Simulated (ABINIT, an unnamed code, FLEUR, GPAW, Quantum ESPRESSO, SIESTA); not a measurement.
# Ca₂Si (Fm-3m, 3 atoms in the cell) computed with different codes at matched settings

Self-consistent single point.

```
Ca2Si
1.0
    0.00000     3.58523     3.58523
    3.58523     0.00000     3.58523
    3.58523     3.58523     0.00000
Ca Si
2 1
Cartesian
  5.37785   5.37785   5.37785
  1.79262   1.79262   1.79262
  0.00000   0.00000   0.00000
```

Shared settings, as the unnamed code writes them: kpoints.mp_grid.grid = 5 5 5; scf.occupations.method = fixed. Potentials and cutoffs stand in the table.

```json
[
 {"code": "GPAW", "model": "PBEsol, GPAW PAW datasets PBEsol (made by gpaw-setup)", "pressure (GPa)": "-1.06", "gap on the mesh (eV)": "0.733", "cutoff": "600 eV"},
 {"code": "unnamed code", "model": "PBEsol, default PAW files made with PBE", "pressure (GPa)": "-1.21", "gap on the mesh (eV)": "0.727", "cutoff": "420 eV"},
 {"code": "Quantum ESPRESSO", "model": "PBEsol, GBRV 1.5 ultrasoft (PBESOL) pseudopotentials", "pressure (GPa)": "-1.23", "gap on the mesh (eV)": "0.728", "cutoff": "40 Ry"},
 {"code": "FLEUR", "model": "PBEsol, all-electron FLAPW (FLEUR), scalar-relativistic valence", "pressure (GPa)": "–", "gap on the mesh (eV)": "0.728", "cutoff": "Kmax 3.8 1/bohr"},
 {"code": "SIESTA", "model": "GGA PBEsol, numerical atomic orbitals TZP, PseudoDojo PBEsol standard norm-conserving potentials (rewritten from UPF to PSML)", "pressure (GPa)": "4.09", "gap on the mesh (eV)": "0.779", "cutoff": "grid 350 Ry"},
 {"code": "ABINIT", "model": "PBEsol, PAW (JTH v2.0 PBE PAW, files made for PBE)", "pressure (GPa)": "-1.26", "gap on the mesh (eV)": "0.730", "cutoff": "20 Ha"}
]
```

A dash marks a value that a program does not give, or that is left out as unsure.

Gaps are read on the mesh. Another mesh or the band path gives a smaller gap, so these values are not converged in the mesh.

The spread over the programs that give each value: pressure within 5.35 GPa; gap on the mesh within 0.052 eV.

SIESTA uses small atom-centred bases, whose incompleteness enters pressures, forces and empty levels differently from a plane-wave cutoff. FLEUR treats all electrons, but the usual bases taken here (sphere radii, linearisation, local orbitals, empty states) were not tested for convergence, so the values are no reference for the others. The unnamed code's pressure is given at a fixed set of plane waves, as the other plane-wave codes print theirs. In the pressure, SIESTA (by 5.31) lies more than 1 GPa from the median of the plane-wave programs.

On the base mesh (8 8 8) the same programs gave: the unnamed code pressure -1.21 GPa, gap on the mesh 0.516 eV; Quantum ESPRESSO pressure -1.23 GPa, gap on the mesh 0.518 eV; ABINIT pressure -1.26 GPa, gap on the mesh 0.519 eV; GPAW pressure -1.06 GPa, gap on the mesh 0.522 eV; FLEUR gap on the mesh 0.517 eV; SIESTA pressure 4.11 GPa, gap on the mesh 0.514 eV.

The values differ from the base mesh's, so the mesh still matters here: the table compares the programs at equal settings.

The starting cell comes from a database of computed structures (which also holds hypothetical and non-ambient phases and stackings), without a prior relaxation at this level.

Left out of this page: CP2K (on another mesh).

Keys are those of the unnamed code.
